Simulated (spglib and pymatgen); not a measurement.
```cif
data_Nd6Pd12Sb10
_chemical_formula_sum 'Nd6 Sb10 Pd12'
_space_group_name_H-M_alt 'P 1'
_space_group_IT_number 1
_cell_length_a 4.44870
_cell_length_b 13.46459
_cell_length_c 10.19974
_cell_angle_alpha 90.000
_cell_angle_beta 90.000
_cell_angle_gamma 90.000
loop_
_space_group_symop_operation_xyz
  'x, y, z'
loop_
_atom_site_label
_atom_site_type_symbol
_atom_site_fract_x
_atom_site_fract_y
_atom_site_fract_z
_atom_site_occupancy
Nd1 Nd 0.00000 0.50000 0.75750 1
Nd2 Nd 0.50000 0.00000 0.24250 1
Nd3 Nd 0.00000 0.82610 0.75320 1
Nd4 Nd 0.00000 0.17390 0.75320 1
Nd5 Nd 0.50000 0.67390 0.24680 1
Nd6 Nd 0.50000 0.32610 0.24680 1
Sb1 Sb 0.00000 0.62790 0.47900 1
Sb2 Sb 0.00000 0.37210 0.47900 1
Sb3 Sb 0.50000 0.87210 0.52100 1
Sb4 Sb 0.50000 0.12790 0.52100 1
Sb5 Sb 0.00000 0.83610 0.13740 1
Sb6 Sb 0.00000 0.16390 0.13740 1
Sb7 Sb 0.50000 0.66390 0.86260 1
Sb8 Sb 0.50000 0.33610 0.86260 1
Sb9 Sb 0.00000 0.50000 0.16530 1
Sb10 Sb 0.50000 0.00000 0.83470 1
Pd1 Pd 0.00000 0.66100 0.00780 1
Pd2 Pd 0.00000 0.33900 0.00780 1
Pd3 Pd 0.50000 0.83900 0.99220 1
Pd4 Pd 0.50000 0.16100 0.99220 1
Pd5 Pd 0.50000 0.50000 0.01430 1
Pd6 Pd 0.00000 0.00000 0.98570 1
Pd7 Pd 0.00000 0.81870 0.39270 1
Pd8 Pd 0.00000 0.18130 0.39270 1
Pd9 Pd 0.50000 0.68130 0.60730 1
Pd10 Pd 0.50000 0.31870 0.60730 1
Pd11 Pd 0.50000 0.50000 0.47670 1
Pd12 Pd 0.00000 0.00000 0.52330 1
```

Q: Reduce this cell to its standard setting and name the space group.

A: Orthorhombic, point group mmm, Pearson symbol oP28; the primitive cell holds 28 atoms. Sites, in one of the equivalent choices of origin:

Space group Pmmn, origin choice 1 (No. 59); a = 4.4487 Å, b = 13.4646 Å, c = 10.1997 Å, α = β = γ = 90.00°

```json
[
 {"atom": "Nd", "site": "2b", "symmetry": "mm2", "x": "0.5000", "y": "0.0000", "z": "0.2425"},
 {"atom": "Nd", "site": "4e", "symmetry": "m..", "x": "0.0000", "y": "0.1739", "z": "0.7532"},
 {"atom": "Sb", "site": "4e", "symmetry": "m..", "x": "0.0000", "y": "0.3721", "z": "0.4790"},
 {"atom": "Sb", "site": "4e", "symmetry": "m..", "x": "0.0000", "y": "0.1639", "z": "0.1374"},
 {"atom": "Sb", "site": "2b", "symmetry": "mm2", "x": "0.0000", "y": "0.5000", "z": "0.1653"},
 {"atom": "Pd", "site": "4e", "symmetry": "m..", "x": "0.0000", "y": "0.3390", "z": "0.0078"},
 {"atom": "Pd", "site": "2a", "symmetry": "mm2", "x": "0.0000", "y": "0.0000", "z": "0.9857"},
 {"atom": "Pd", "site": "4e", "symmetry": "m..", "x": "0.0000", "y": "0.1813", "z": "0.3927"},
 {"atom": "Pd", "site": "2a", "symmetry": "mm2", "x": "0.0000", "y": "0.0000", "z": "0.5233"}
]
```

Coordinates from mp-542565 of the Materials Project (computed, not measured). Analysis: spglib and pymatgen, 0.01 Å.
